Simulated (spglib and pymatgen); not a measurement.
Space group Fm-3m (No. 225); a = b = c = 5.798 Å, α = β = γ = 90.00°

```tsv
atom	site	symmetry	x	y	z
V	8c	-43m	0.2500	0.2500	0.2500
V	4b	m-3m	0.5000	0.5000	0.5000
Fe	4a	m-3m	0.0000	0.0000	0.0000
```

Q: Decompose the zone-centre vibrations into irreducible representations and say which are IR or Raman active.

A: Point group m-3m, 4 atoms in the primitive cell, 12 modes. Γ = T2g + 3T1u. Acoustic: T1u. IR active: 2T1u. Raman active: T2g. Silent: none. (Labels as in phonopy's character tables, standard setting.)

The structure is the DFT-relaxed one (GGA, GGA+U or r2SCAN) of Materials Project entry mp-1187697. (spglib and pymatgen; tolerance 0.01 Å.)
